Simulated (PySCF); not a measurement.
Gas-phase reaction: SnF2 + SnH2F2 + 2 F → 2 SnHF3

Computed with PySCF (xtb for GFN2) and rigid-rotor harmonic-oscillator thermochemistry at 1 bar. † marks an energy on the PBE0/def2-TZVP geometry and frequencies; other levels use their own. MP2 and CCSD(T) freeze the core. Open shells (unrestricted): F (multiplicity 2, electronic degeneracy 6); the rest are closed-shell singlets. GFN2 has no spin-polarisation term. Spin-orbit splitting is ignored; it lowers the true energy and changes the entropy of F. Sn: scalar-relativistic def2 core potential, no spin-orbit coupling. SnH2F2, SnHF3: computed as isolated molecules; such fragments, hydroxides, amides, oligomers or adducts are transient or little studied in the gas. MP2 isn't extrapolated to the basis-set limit; its ΔH°(298 K) is -737.7 kJ in def2-SVP and -762.0 kJ in def2-TZVPP. CCSD(T) isn't extrapolated to the basis-set limit; its ΔH°(298 K) is -666.9 kJ in def2-SVP and -712.1 kJ in def2-TZVPP. The harmonic model lacks anharmonicity and excited electronic states, which grow with temperature; levels with a mode under 35 cm⁻¹ are left out.

| level | ΔE electronic, kJ | ΔH°(298 K), kJ | ΔS°(298 K), J/K | ΔG°(2000 K), kJ |
|---|---|---|---|---|
| CCSD(T)/def2-SVP† | -674 | -667 | -270 | -134 |
| GFN2-xTB | -433 | -430 | -247 | 47 |
| MP2/def2-TZVPP† | -769 | -762 | -270 | -229 |
| PBE/def2-SVP | -733 | -727 | -267 | -202 |
| LDA/def2-TZVP† | -890 | -883 | -270 | -350 |
| ωB97M-V/def2-TZVP† | -730 | -723 | -270 | -190 |
ΔH° is lowest at LDA/def2-TZVP† and highest at GFN2-xTB. No reference value is set beside these.
